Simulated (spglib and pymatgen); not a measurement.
## Na2Zr(CuS2)2: one structure

This cell was written in a non-standard basis with a shifted origin.

```
CELL_PARAMETERS angstrom
     -6.87228    -1.87023     0.00000
     -2.69319     3.74046     6.55801
     -4.17909    -1.87023    -6.55801
ATOMIC_POSITIONS crystal
  Cu 0.41096 0.84446 0.83937
  Cu 0.79570 0.20196 0.16963
  Na 0.52440 0.38469 0.80639
  Na 0.68226 0.66173 0.20261
  S  0.10030 0.31902 0.09915
  S  0.86199 0.03309 0.76560
  S  0.10636 0.72740 0.90985
  S  0.34467 0.01333 0.24340
  Zr 0.10333 0.52321 0.50450
```

Question: Reduce this cell to its standard setting and name the space group.

Answer: Monoclinic, point group 2/m, Pearson symbol mS18; the primitive cell holds 9 atoms. Sites, in one of the equivalent choices of origin:

Space group C2/m (No. 12); a = 13.7446 Å, b = 3.7405 Å, c = 7.0895 Å, α = 90.00°, β = 112.33°, γ = 90.00°

| atom | site | symmetry | x | y | z |
|---|---|---|---|---|---|
| Na | 4i | m | 0.1385 | 0.0000 | 0.5596 |
| Zr | 2a | 2/m | 0.0000 | 0.0000 | 0.0000 |
| Cu | 4i | m | 0.3213 | 0.0000 | 0.0136 |
| S | 4i | m | 0.2042 | 0.0000 | 0.2012 |
| S | 4i | m | 0.4901 | 0.0000 | 0.2488 |

Structure: Materials Project mp-556536, relaxed with DFT. By spglib and pymatgen, symprec 0.01 Å.
